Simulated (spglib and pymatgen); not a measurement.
## Y$_{3}$Ni$_{7}$B$_{2}$: a form to analyse

```xyz
24
Lattice="5.0786 0.0000 0.0000 -2.5393 4.3982 0.0000 0.0000 0.0000 14.2566" Properties=species:S:1:pos:R:3 pbc="T T T"
Y      0.0000     2.9321    13.8172
Y      2.5393     1.4661     0.4394
Y      2.5393     1.4661     6.6889
Y      0.0000     2.9321     7.5677
Y      0.0000     2.9321    10.6925
Y      2.5393     1.4661     3.5642
Ni    -1.2779     3.6699     4.9848
Ni     3.8172     0.7283     9.2718
Ni     1.2614     0.7283    12.1131
Ni     1.2779     3.6699     2.1435
Ni     0.0000     1.4565     4.9848
Ni     2.5393     2.9417     9.2718
Ni     3.8172     0.7283    12.1131
Ni    -1.2779     3.6699     2.1435
Ni     1.2779     3.6699     4.9848
Ni     1.2614     0.7283     9.2718
Ni     2.5393     2.9417    12.1131
Ni     0.0000     1.4565     2.1435
Ni     0.0000     0.0000     7.1283
Ni     0.0000     0.0000     0.0000
B      0.0000     2.9321     3.5642
B      2.5393     1.4661    10.6925
B      0.0000     0.0000     3.5642
B      0.0000     0.0000    10.6925
```

Q: Find the space group, the conventional cell and the occupied Wyckoff positions.

A: Hexagonal, point group 6/mmm, Pearson symbol hP24; the primitive cell holds 24 atoms. Sites, in one of the equivalent choices of origin:

Space group P6₃/mmc (No. 194); a = 5.0786 Å, b = 5.0786 Å, c = 14.2566 Å, α = 90.00°, β = 90.00°, γ = 120.00°

```tsv
atom	site	symmetry	x	y	z
Y	4f	3m.	0.6667	0.3333	0.0308
Y	2d	-6m2	0.6667	0.3333	0.2500
Ni	12k	.m.	0.1656	0.3312	0.1504
Ni	2a	-3m.	0.0000	0.0000	0.0000
B	2c	-6m2	0.3333	0.6667	0.2500
B	2b	-6m2	0.0000	0.0000	0.2500
```

The structure is the DFT-relaxed one (GGA, GGA+U or r2SCAN) of Materials Project entry mp-1192116. Analysis: spglib and pymatgen, 0.01 Å.
